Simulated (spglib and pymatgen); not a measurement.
This cell was written in a non-standard basis with a shifted origin.

```
TmCrB4
1.0
    5.88731   -11.37201     3.40747
    0.00000    11.37201     0.00000
    0.00000    11.37201     3.40747
B Cr Tm
16 4 4
Direct
  0.77191   0.45023   0.79404
  0.99943   0.81123   0.56652
  0.27191   0.85619   0.29404
  0.36155   0.89017   0.20440
  0.16837   0.38066   0.39758
  0.60297   0.88080   0.96298
  0.24993   0.39180   0.31602
  0.74993   0.82670   0.81602
  0.10297   0.74986   0.46298
  0.02141   0.43476   0.54454
  0.52141   0.86966   0.04454
  0.49943   0.40527   0.06652
  0.86155   0.77481   0.70440
  0.66837   0.51160   0.89758
  0.40979   0.37129   0.15616
  0.90979   0.48665   0.65616
  0.76245   0.80441   0.30350
  0.50889   0.79729   0.55706
  0.26245   0.46417   0.80350
  0.00889   0.45705   0.05706
  0.76003   0.53018   0.30592
  0.26003   0.72872   0.80592
  0.01131   0.73128   0.05464
  0.51131   0.53274   0.55464
```

Reduce this cell to its standard setting and name the space group.

Orthorhombic, point group mmm, Pearson symbol oP24; the primitive cell holds 24 atoms. Sites, in one of the equivalent choices of origin:

Space group Pbam (No. 55); a = 5.8873 Å, b = 11.3720 Å, c = 3.4075 Å, α = β = γ = 90.00°

| atom | site | symmetry | x | y | z |
|---|---|---|---|---|---|
| Tm | 4g | ..m | 0.1256 | 0.1507 | 0.0000 |
| Cr | 4g | ..m | 0.1232 | 0.4201 | 0.0000 |
| B | 4h | ..m | 0.2827 | 0.3155 | 0.5000 |
| B | 4h | ..m | 0.3643 | 0.4674 | 0.5000 |
| B | 4h | ..m | 0.3862 | 0.0470 | 0.5000 |
| B | 4h | ..m | 0.4759 | 0.1923 | 0.5000 |

The structure is the DFT-relaxed one (GGA, GGA+U or r2SCAN) of Materials Project entry mp-1191371. Analysis: spglib and pymatgen, 0.01 Å.
